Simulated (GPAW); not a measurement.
## Magnetic state of 1 ML Cr on W(110), 3 substrate layers from several starts

Does 1 ML Cr on W(110), 3 substrate layers prefer parallel or opposed moments, or none?

Program: GPAW 26.7.0. Level of theory: PBE; plane waves with GPAW's PAW setups, scalar-relativistic. Results are calculated unless marked as measured.

## 1. Starting point

The cell holds 4 atoms: 3 W and 1 Cr. Cell: a = 2.741 Å, b = 2.741 Å, c = 20.602 Å, α = 90.0°, β = 90.0°, γ = 109.5°. pseudomorphic film on the substrate's lattice, hard-sphere layer spacings, unrelaxed, 14 A of vacuum. Vacuum lies along c.

Structure file:

```
W Cr
1.0
     1.58234   -2.23777    0.00000
     1.58234    2.23777    0.00000
     0.00000    0.00000   20.60170
W Cr
3 1
Direct
  0.00000 0.00000 0.33978
  0.50000 0.50000 0.44840
  0.00000 0.00000 0.55702
  0.50000 0.50000 0.66022
```

## 2. Order 1, typed as ferro +

Parallel moments need no larger cell; this start tests for a ferromagnetic state only.

Contents of order1.py:

```python
import json
import numpy as np
from ase import Atoms
from ase.parallel import paropen, parprint
from gpaw import GPAW

atoms = Atoms(['W', 'W', 'W', 'Cr'],
    cell=[[1.582345, -2.237774, 0.0],
         [1.582345, 2.237774, 0.0],
         [0.0, 0.0, 20.601705]],
    scaled_positions=[[0.0, 0.0, 0.339778],
         [0.5, 0.5, 0.448399],
         [0.0, 0.0, 0.557019],
         [0.5, 0.5, 0.660222]],
    pbc=True,
    magmoms=[0.0, 0.0, 0.0, 2.5])
atoms.calc = GPAW(mode={'name': 'pw', 'ecut': 500},
    xc='PBE',
    kpts={'size': (14, 14, 1), 'gamma': True},
    occupations={'name': 'fermi-dirac', 'width': 0.05},
    convergence={'density': 1e-05, 'energy': 1e-05},
    maxiter=250,
    symmetry={'tolerance': 1e-4},
    txt='order1.txt')
e = atoms.get_potential_energy(force_consistent=True)
res = {'free_energy': e, 'energy_sigma0': atoms.get_potential_energy(), 'fermi_energy': atoms.calc.get_fermi_level()}
res['moments'] = atoms.get_magnetic_moments().tolist()
res['total'] = atoms.get_magnetic_moment()
parprint('site moments (muB):', np.round(res['moments'], 3))
parprint(f"total moment: {res['total']:.3f} muB")
parprint(f'free energy: {e:.6f} eV')
atoms.calc.write('order1.gpw')
with paropen('results.json', 'w') as f:
    json.dump(res, f)
```

The run is started by

```sh
OMP_NUM_THREADS=1 mpirun -n 4 gpaw python order1.py > order1.log
```

Numbers of over 12 decimals in the logs are rounded to 6 here.

Output:

```text
site moments (muB): [-0.011  0.002 -0.135  1.243]
total moment: 1.291 muB
free energy: -40.892487 eV

--- order1.txt ---
Input parameters:
  mode=PW(ecut=500),
  convergence={'density': 1e-05, 'energy': 1e-05},
  kpts=MonkhorstPack(size=(14, 14, 1), gamma=True),
  maxiter=250,
  occupations=Occupations(name='fermi-dirac', width=0.05),
  symmetry=Symmetry(tolerance=0.0001),
  xc=XC(name='PBE')

Diagonalizing LCAO Hamiltonian
Converting LCAO to pw mode

           Cr

       W

           W

       W

Atoms  # Å, Bohr magnetons
|   | symbol |        x |        y |         z |    initial magnetic moments |
|---|--------|----------|----------|-----------|-----------------------------|
| 0 |      W | 0.000000 | 0.000000 |  7.000006 | ( 0.0000,  0.0000,  0.0000) |
| 1 |      W | 1.582345 | 0.000000 |  9.237784 | ( 0.0000,  0.0000,  0.0000) |
| 2 |      W | 0.000000 | 0.000000 | 11.475541 | ( 0.0000,  0.0000,  0.0000) |
| 3 |     Cr | 1.582345 | 0.000000 | 13.601699 | ( 0.0000,  0.0000,  2.5000) |

Unit cell  # Å
| periodic |        x |         y |         z |   lengths |     angles |
|----------|----------|-----------|-----------|-----------|------------|
|      yes | 1.582345 | -2.237774 |  0.000000 |  2.740702 |  90.000000 |
|      yes | 1.582345 |  2.237774 |  0.000000 |  2.740702 |  90.000000 |
|      yes | 0.000000 |  0.000000 | 20.601705 | 20.601705 | 109.471226 |

Number of symmetries: 4

BZ-sampling:
  Number of BZ points: 196
  Number of IBZ points: 57

  Monkhorst-Pack size: [14, 14, 1]
  Monkhorst-Pack shift: [0.035714, 0.035714, 0.0]

K-points  # in reciprocal-cell coordinates
|     |                                coordinates |     weight |
|-----|--------------------------------------------|------------|
|   0 | (  0.00000000,   0.00000000,   0.00000000) | 0.00510204 |
|   1 | (  0.07142857,  -0.07142857,   0.00000000) | 0.01020408 |
|   2 | (  0.07142857,   0.00000000,   0.00000000) | 0.02040816 |
|   3 | (  0.07142857,   0.07142857,   0.00000000) | 0.01020408 |
|   4 | (  0.14285714,  -0.14285714,   0.00000000) | 0.01020408 |
|   5 | (  0.14285714,  -0.07142857,   0.00000000) | 0.02040816 |
|   6 | (  0.14285714,   0.00000000,   0.00000000) | 0.02040816 |
|   7 | (  0.14285714,   0.07142857,   0.00000000) | 0.02040816 |
|   8 | (  0.14285714,   0.14285714,   0.00000000) | 0.01020408 |
|   9 | (  0.21428571,  -0.21428571,   0.00000000) | 0.01020408 |
| ... |                                            |            |
|  56 | (  0.50000000,   0.50000000,   0.00000000) | 0.00510204 |

Plane wave coefficients: 3746
Cutoff: 500.0 eV

Spin-components: 2 (collinear spins)
Bands:           35
Projectors:      24
Spin-degeneracy: 1
Datatype:        complex128

Parallelization:
  kpt:    4
  domain: 1
  band:   1

Density:
  Valence electrons: 48.0
  Components: 2
  Grid points: [ 15  15 108]
  Charge: 0.0  # |e|

Potential:
  Grid points: [ 15  15 108]

species:
  W:
    name:    Tungsten
    Z:       74.0
    valence: 14
    core:    60
    charge:  0.0  # [|e|]
    compensation charges:
      type: gauss
      rc: 0.40  # [Å]
      lmax: 2
    cutoffs:
      filter: 2.36  # [Å]
      core: 3.02  # [Å]
    projectors
    | kind |    occ | energy [eV] | rcut [Å] |
    |------|--------|-------------|----------|
    |   5s |  2.000 |     -78.830 |    1.344 |
    |   6s |  2.000 |      -5.697 |    1.344 |
    |   5p |  6.000 |     -43.233 |    1.355 |
    |   6p |  0.000 |      -1.367 |    1.355 |
    |   5d |  4.000 |      -4.494 |    1.228 |
    |    d |        |      22.717 |    1.228 |

    Using partial waves for W as LCAO basis

  Cr:
    name:    Chromium
    Z:       24.0
    valence: 6
    core:    18
    charge:  0.0  # [|e|]
    compensation charges:
      type: gauss
      rc: 0.35  # [Å]
      lmax: 2
    cutoffs:
      filter: 2.14  # [Å]
      core: 3.04  # [Å]
    projectors
    | kind |    occ | energy [eV] | rcut [Å] |
    |------|--------|-------------|----------|
    |   4s |  1.000 |      -4.007 |    1.164 |
    |   4p |  0.000 |      -0.989 |    1.217 |
    |   3d |  5.000 |      -2.913 |    1.111 |
    |    s |        |      23.205 |    1.164 |
    |    p |        |      26.223 |    1.217 |
    |    d |        |      24.299 |    1.111 |

    Using partial waves for Cr as LCAO basis

Reference energy: -1344897.392415  # eV

eigensolver:
  PPCG
  Converge bands: occupied
  niter=2

density mixing:
  MSR1-Mixer
  Pratt-step length: 0.05
  Maximum mixing coefficient: 0.75
  Old densities: 10
  SVD Regularization: 0.005
  Good broyden scale: 1.0
  Trust region scale: 1.0
  Backstep threshold: 4.0
  History deletion threshold: 6.0
  Fourier metric: weight=20.0, sigma=0.015

occupation numbers:
  Fermi-Dirac:
    width: 0.0500  # eV

poisson solver:
  ecut: 4000.0  # eV

xc functional:
  name: PBE with 2 nearest neighbor stencil

convergence criteria:
- Maximum integral of absolute [dens]ity change: 1e-05 electrons / valence electron
- Maximum [total energy] change in last 3 cyles: 1e-05 eV / valence electron
- Maximum integral of absolute [eigenst]ate change: 4e-08 eV^2 / valence electron
maximum number of iterations: 250

SCF iterations
|iter     |      energy | eigst |  dens |  magmom |
|---------|-------------|-------|-------|---------|
|iter:   1|       0s |  -49.154053 | +0.02 |       |  +2.4857|
|iter:   2|       6s |  -98.754439 | +0.47 | -0.69 |  +2.4179|
|iter:   3|      12s |  -42.277497 | -0.00 | -0.39 |  +2.4187|
|iter:   4|      18s |  -41.973755 | -0.56 | -0.94 |  +2.4071|
|iter:   5|      24s |  -41.455603 | -1.77 | -1.03 |  +2.3494|
|iter:   6|      29s |  -41.110241 | -1.64 | -1.14 |  +2.2706|
|iter:   7|      35s |  -41.018409 | -2.13 | -1.23 |  +2.1822|
|iter:   8|      41s |  -40.916050 | -2.24 | -1.27 |  +2.0465|
|iter:   9|      47s |  -40.851168 | -2.26 | -1.39 |  +1.8846|
|iter:  10|      52s |  -40.908113 | -2.31 | -1.61 |  +1.7027|
[... 30 iterations left out ...]
|iter:  41|     218s |  -40.875845c| -6.09 | -3.48 |  +1.2950|
|iter:  42|     224s |  -40.875831c| -6.11 | -4.21 |  +1.2864|
|iter:  43|     229s |  -40.875844c| -6.28 | -4.04 |  +1.2948|
|iter:  44|     235s |  -40.875830c| -6.60 | -4.59 |  +1.2879|
|iter:  45|     241s |  -40.875820c| -6.73 | -4.71 |  +1.2831|
|iter:  46|     247s |  -40.875826c| -7.23 | -4.63 |  +1.2858|
|iter:  47|     252s |  -40.875833c| -6.89 | -4.96 |  +1.2899|
|iter:  48|     258s |  -40.875828c| -7.09 | -4.41 |  +1.2868|
|iter:  49|     264s |  -40.875836c| -7.16 | -5.03c|  +1.2904|
|iter:  50|     267s |  -40.875837c| -7.68c| -5.32c|  +1.2911|

Converged in 50 steps
Energy contributions relative to reference atoms: (reference = -1344897.392415)

Energy contributions:
  Kinetic:         -16.330543
  Coulomb:           3.331846
  Zero:              0.092695
  External:          0.000000
  Xc:              -27.953186
  Entropy:          -0.033299
  Spinorbit:         0.000000
  ----------------------------
  Free energy:     -40.892487
  Extrapolated:    -40.875837

dipole moment: (-23.618306, -0.000000, 0.044450)  # |e|*Ang

Total magnetic moment: (0.000000, 0.000000, 1.291056)

Local magnetic moments
|        x |        y |         z |
|----------|----------|-----------|
| 0.000000 | 0.000000 | -0.010784 |  # W    0
| 0.000000 | 0.000000 |  0.002120 |  # W    1
| 0.000000 | 0.000000 | -0.135485 |  # W    2
| 0.000000 | 0.000000 |  1.242527 |  # Cr   3

Fermi level: 3.050
Eigenvalues  # (at kpt = [0.000, 0.000, 0.000])
| band index |      eig [eV] | occ [0-1] |      eig [eV] | occ [0-1] |
|------------|---------------|-----------|---------------|-----------|
|          0 |       -70.910 |     1.000 |       -70.914 |     1.000 |
|        ... |               |           |               |           |
|         17 |         0.673 |     1.000 |         0.687 |     1.000 |
|         18 |         1.417 |     1.000 |         1.497 |     1.000 |
|         19 |         1.554 |     1.000 |         1.579 |     1.000 |
|         20 |         1.695 |     1.000 |         1.760 |     1.000 |
|         21 |         1.889 |     1.000 |         2.475 |     1.000 |
|         22 |         2.019 |     1.000 |         2.769 |     0.996 |
|         23 |         2.223 |     1.000 |         2.776 |     0.996 |
|         24 |         2.697 |     0.999 |         2.967 |     0.839 |
|         25 |         3.182 |     0.067 |         3.842 |     0.000 |
|         26 |         3.284 |     0.009 |         3.858 |     0.000 |
|         27 |         3.414 |     0.001 |         4.323 |     0.000 |
|         28 |         3.654 |     0.000 |         4.770 |     0.000 |
|         29 |         4.900 |     0.000 |         4.939 |     0.000 |
|         30 |         5.037 |     0.000 |         5.012 |     0.000 |
|         31 |         5.363 |     0.000 |         5.362 |     0.000 |
|         32 |         5.375 |     0.000 |         5.392 |     0.000 |
|        ... |               |           |               |           |
|         34 |         5.820 |     0.000 |         6.107 |     0.000 |

No gap
No difference between direct/indirect transitions
```

Wall time 4.6 min (4 MPI ranks of Arm Neoverse V1, shared host); peak memory 1.1 GiB.

Spin moment in the augmentation sphere by atom:

```tsv
atom	spin moment in the augmentation sphere (μB)
W1	-0.01
W2	0.00
W3	-0.14
Cr4	1.24
```

Read from the output:

```yaml
magnetization: 1.291 μB
final_state: ferromagnetic
```

After 50 cycles the largest moment stands at 1.24 μB.

## 3. Run 2 (antiferro q=(0,1/2,0) +-)

Reversing part of the moments tests the sign of the couplings between them.

The cell is doubled to 8 atoms to hold this order. Its mesh is chosen so that both cells sample the same points.

Contents of order2.py:

```python
import json
import numpy as np
from ase import Atoms
from ase.parallel import paropen, parprint
from gpaw import GPAW

atoms = Atoms(['W', 'W', 'W', 'W', 'W', 'W', 'Cr', 'Cr'],
    cell=[[1.582345, -2.237774, 0.0],
         [3.16469, 4.475548, 0.0],
         [0.0, 0.0, 20.601705]],
    scaled_positions=[[0.0, 0.0, 0.339778],
         [0.0, 0.5, 0.339778],
         [0.5, 0.25, 0.448399],
         [0.5, 0.75, 0.448399],
         [0.0, 0.0, 0.557019],
         [0.0, 0.5, 0.557019],
         [0.5, 0.25, 0.660222],
         [0.5, 0.75, 0.660222]],
    pbc=True,
    magmoms=[0.0, 0.0, 0.0, 0.0, 0.0, 0.0, 2.5, -2.5])
atoms.calc = GPAW(mode={'name': 'pw', 'ecut': 500},
    xc='PBE',
    kpts={'size': (14, 7, 1), 'gamma': True},
    occupations={'name': 'fermi-dirac', 'width': 0.05},
    convergence={'density': 1e-05, 'energy': 1e-05},
    maxiter=250,
    symmetry={'tolerance': 1e-4},
    txt='order2.txt')
e = atoms.get_potential_energy(force_consistent=True)
res = {'free_energy': e, 'energy_sigma0': atoms.get_potential_energy(), 'fermi_energy': atoms.calc.get_fermi_level()}
res['moments'] = atoms.get_magnetic_moments().tolist()
res['total'] = atoms.get_magnetic_moment()
parprint('site moments (muB):', np.round(res['moments'], 3))
parprint(f"total moment: {res['total']:.3f} muB")
parprint(f'free energy: {e:.6f} eV')
atoms.calc.write('order2.gpw')
with paropen('results.json', 'w') as f:
    json.dump(res, f)
```

The run is started by

```sh
OMP_NUM_THREADS=1 mpirun -n 4 gpaw python order2.py > order2.log
```

Output:

```text
site moments (muB): [-0.    -0.    -0.012  0.012  0.     0.     2.527 -2.528]
total moment: -0.000 muB
free energy: -82.078003 eV

--- order2.txt ---
Input parameters:
  mode=PW(ecut=500),
  convergence={'density': 1e-05, 'energy': 1e-05},
  kpts=MonkhorstPack(size=(14, 7, 1), gamma=True),
  maxiter=250,
  occupations=Occupations(name='fermi-dirac', width=0.05),
  symmetry=Symmetry(tolerance=0.0001),
  xc=XC(name='PBE')

Diagonalizing LCAO Hamiltonian
Converting LCAO to pw mode

                 Cr
           Cr
             W

       W
                 W

           W
             W
       W

Atoms  # Å, Bohr magnetons
|   | symbol |        x |        y |         z |    initial magnetic moments |
|---|--------|----------|----------|-----------|-----------------------------|
| 0 |      W | 0.000000 | 0.000000 |  7.000006 | ( 0.0000,  0.0000,  0.0000) |
| 1 |      W | 1.582345 | 2.237774 |  7.000006 | ( 0.0000,  0.0000,  0.0000) |
| 2 |      W | 1.582345 | 0.000000 |  9.237784 | ( 0.0000,  0.0000,  0.0000) |
| 3 |      W | 3.164690 | 2.237774 |  9.237784 | ( 0.0000,  0.0000,  0.0000) |
| 4 |      W | 0.000000 | 0.000000 | 11.475541 | ( 0.0000,  0.0000,  0.0000) |
| 5 |      W | 1.582345 | 2.237774 | 11.475541 | ( 0.0000,  0.0000,  0.0000) |
| 6 |     Cr | 1.582345 | 0.000000 | 13.601699 | ( 0.0000,  0.0000,  2.5000) |
| 7 |     Cr | 3.164690 | 2.237774 | 13.601699 | ( 0.0000,  0.0000, -2.5000) |

Unit cell  # Å
| periodic |        x |         y |         z |   lengths |     angles |
|----------|----------|-----------|-----------|-----------|------------|
|      yes | 1.582345 | -2.237774 |  0.000000 |  2.740702 |  90.000000 |
|      yes | 3.164690 |  4.475548 |  0.000000 |  5.481404 |  90.000000 |
|      yes | 0.000000 |  0.000000 | 20.601705 | 20.601705 | 109.471226 |

Number of symmetries: 1

BZ-sampling:
  Number of BZ points: 98
  Number of IBZ points: 50

  Monkhorst-Pack size: [14, 7, 1]
  Monkhorst-Pack shift: [0.035714, 0.0, 0.0]

Plane wave coefficients: 7471
Cutoff: 500.0 eV

Spin-components: 2 (collinear spins)
Bands:           62
Projectors:      48
Spin-degeneracy: 1
Datatype:        complex128

Parallelization:
  kpt:    4
  domain: 1
  band:   1

Density:
  Valence electrons: 96.0
  Components: 2
  Grid points: [ 15  30 108]
  Charge: 0.0  # |e|

Potential:
  Grid points: [ 15  30 108]

[... setups left out ...]
Reference energy: -2689794.784830  # eV

eigensolver:
  PPCG
  Converge bands: occupied
  niter=2

density mixing:
  MSR1-Mixer
  Pratt-step length: 0.05
  Maximum mixing coefficient: 0.75
  Old densities: 10
  SVD Regularization: 0.005
  Good broyden scale: 1.0
  Trust region scale: 1.0
  Backstep threshold: 4.0
  History deletion threshold: 6.0
  Fourier metric: weight=20.0, sigma=0.015

occupation numbers:
  Fermi-Dirac:
    width: 0.0500  # eV

poisson solver:
  ecut: 4000.0  # eV

xc functional:
  name: PBE with 2 nearest neighbor stencil

convergence criteria:
- Maximum integral of absolute [dens]ity change: 1e-05 electrons / valence electron
- Maximum [total energy] change in last 3 cyles: 1e-05 eV / valence electron
- Maximum integral of absolute [eigenst]ate change: 4e-08 eV^2 / valence electron
maximum number of iterations: 250

SCF iterations
|iter     |      energy | eigst |  dens |  magmom |
|---------|-------------|-------|-------|---------|
|iter:   1|       0s |  -98.616819 | +0.11 |       |  +0.0000|
|iter:   2|      22s | -185.569888 | +0.97 | -0.69 |  -0.0000|
|iter:   3|      43s |  -87.031853 | -0.01 | -0.46 |  -0.0000|
|iter:   4|      64s |  -84.091918 | -0.31 | -0.93 |  -0.0000|
|iter:   5|      86s |  -83.057153 | -1.20 | -1.07 |  -0.0000|
|iter:   6|     107s |  -82.322182 | -1.19 | -1.19 |  -0.0000|
|iter:   7|     128s |  -82.226889 | -2.00 | -1.33 |  -0.0000|
|iter:   8|     150s |  -82.003817 | -2.01 | -1.39 |  -0.0000|
|iter:   9|     171s |  -81.943940 | -1.93 | -1.60 |  -0.0000|
|iter:  10|     193s |  -81.965854 | -2.54 | -1.74 |  -0.0000|
[... 17 iterations left out ...]
|iter:  28|     578s |  -82.044180 | -4.39 | -2.91 |  -0.0001|
|iter:  29|     599s |  -82.044175c| -5.13 | -3.48 |  -0.0002|
|iter:  30|     620s |  -82.044153c| -5.55 | -3.59 |  -0.0002|
|iter:  31|     642s |  -82.044179c| -5.78 | -3.88 |  -0.0001|
|iter:  32|     663s |  -82.044178c| -6.00 | -4.12 |  -0.0001|
|iter:  33|     684s |  -82.044175c| -6.55 | -4.04 |  -0.0001|
|iter:  34|     706s |  -82.044175c| -7.24 | -4.73 |  -0.0001|
|iter:  35|     727s |  -82.044174c| -7.65c| -4.59 |  -0.0001|
|iter:  36|     738s |  -82.044174c| -7.89c| -5.00 |  -0.0001|
|iter:  37|     748s |  -82.044174c| -7.56c| -5.09c|  -0.0001|

Converged in 37 steps
Energy contributions relative to reference atoms: (reference = -2689794.784830)

Energy contributions:
  Kinetic:         -12.548418
  Coulomb:          -9.276564
  Zero:              0.130820
  External:          0.000000
  Xc:              -60.316182
  Entropy:          -0.067659
  Spinorbit:         0.000000
  ----------------------------
  Free energy:     -82.078003
  Extrapolated:    -82.044174

dipole moment: (-47.228457, 0.000022, 0.107775)  # |e|*Ang

Total magnetic moment: (0.000000, 0.000000, -0.000069)

Local magnetic moments
|        x |        y |         z |
|----------|----------|-----------|
| 0.000000 | 0.000000 | -0.000003 |  # W    0
| 0.000000 | 0.000000 | -0.000003 |  # W    1
| 0.000000 | 0.000000 | -0.011802 |  # W    2
| 0.000000 | 0.000000 |  0.011802 |  # W    3
| 0.000000 | 0.000000 |  0.000002 |  # W    4
| 0.000000 | 0.000000 |  0.000002 |  # W    5
| 0.000000 | 0.000000 |  2.527497 |  # Cr   6
| 0.000000 | 0.000000 | -2.527555 |  # Cr   7

Fermi level: 3.054
Eigenvalues  # (at kpt = [0.000, 0.000, 0.000])
| band index |      eig [eV] | occ [0-1] |      eig [eV] | occ [0-1] |
|------------|---------------|-----------|---------------|-----------|
|          0 |       -70.856 |     1.000 |       -70.856 |     1.000 |
|        ... |               |           |               |           |
|         40 |         1.664 |     1.000 |         1.664 |     1.000 |
|         41 |         1.800 |     1.000 |         1.800 |     1.000 |
|         42 |         1.853 |     1.000 |         1.853 |     1.000 |
|         43 |         2.348 |     1.000 |         2.348 |     1.000 |
|         44 |         2.426 |     1.000 |         2.426 |     1.000 |
|         45 |         2.761 |     0.997 |         2.761 |     0.997 |
|         46 |         2.901 |     0.956 |         2.901 |     0.956 |
|         47 |         2.937 |     0.912 |         2.937 |     0.912 |
|         48 |         3.347 |     0.003 |         3.347 |     0.003 |
|         49 |         3.398 |     0.001 |         3.398 |     0.001 |
|         50 |         3.733 |     0.000 |         3.733 |     0.000 |
|         51 |         3.930 |     0.000 |         3.930 |     0.000 |
|         52 |         4.157 |     0.000 |         4.157 |     0.000 |
|         53 |         4.913 |     0.000 |         4.913 |     0.000 |
|         54 |         5.003 |     0.000 |         5.003 |     0.000 |
|         55 |         5.054 |     0.000 |         5.054 |     0.000 |
|        ... |               |           |               |           |
|         61 |         5.458 |     0.000 |         5.458 |     0.000 |

No gap
No difference between direct/indirect transitions
```

Wall time 13 min (4 MPI ranks); peak memory 2 GiB; 52 min of CPU time.

Spin moment in the augmentation sphere by atom:

```tsv
atom	spin moment in the augmentation sphere (μB)
W1	0.00
W2	0.00
W3	-0.01
W4	0.01
W5	0.00
W6	0.00
Cr7	2.53
Cr8	-2.53
```

Numbers from this step:

| Property | Result |
| --- | --- |
| magnetization | 0 μB |
| final state | antiferromagnetic |

It lies 147 meV a seeded atom under the first start, and its largest moment is 2.53 μB against 1.24 μB.

(Part 1 of 2 ends here.)

[Logs and program files are shortened in this print: banners, set-up blocks, solver, clock and traceback lines can be left out without a mark of their own.]

[Logs are printed without paths, hosts, clocks, repeated set-up lines and the standing remarks that a program may print on its own settings, such as how far it seeks lower states.]

[Hosts, paths, dates, database ids (printed as entryN), source tags and the programs' standing remarks are cut or masked in the printed files.]

[Where a cell is said to come from a database of computed structures, the database is the Materials Project.]
